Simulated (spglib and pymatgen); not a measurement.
EuZrF6: one structure

Input:

```xyz
16
Lattice="3.7656 -5.4832 0.0000 3.7656 5.4832 0.0000 0.0000 0.0000 5.3282" Properties=species:S:1:pos:R:3 pbc="T T T"
Eu     3.7656     2.7416     2.4159
Eu     3.7656    -2.7416     2.9123
Zr     5.6484     0.0000     0.0000
Zr     1.8828     0.0000     0.0000
F      6.1108     1.4107     1.3957
F      1.4205    -1.4107     3.9325
F      5.1861    -1.4107     1.3957
F      2.3451     1.4107     3.9325
F      6.1108    -1.4107     3.9325
F      1.4205     1.4107     1.3957
F      5.1861     1.4107     3.9325
F      2.3451    -1.4107     1.3957
F      3.7656     0.8300     0.8280
F      3.7656    -0.8300     4.5002
F      3.7656     4.6531     0.8280
F      3.7656    -4.6531     4.5002
```

Problem. What is the symmetry of this crystal? Give space group, standard cell and sites.

Solution. Orthorhombic, point group mmm, Pearson symbol oS32; the primitive cell holds 16 atoms. Sites, in one of the equivalent choices of origin:

Space group Cmme (No. 67); a = 7.5312 Å, b = 10.9664 Å, c = 5.3282 Å, α = β = γ = 90.00°

| atom | site | symmetry | x | y | z |
|---|---|---|---|---|---|
| Eu | 4g | mm2 | 0.0000 | 0.2500 | 0.5466 |
| Zr | 4a | 222 | 0.2500 | 0.0000 | 0.0000 |
| F | 16o | 1 | 0.1886 | 0.1286 | 0.2620 |
| F | 8m | m.. | 0.0000 | 0.5757 | 0.1554 |

Coordinates from mp-1212698 of the Materials Project (computed, not measured). (spglib and pymatgen; tolerance 0.01 Å.)
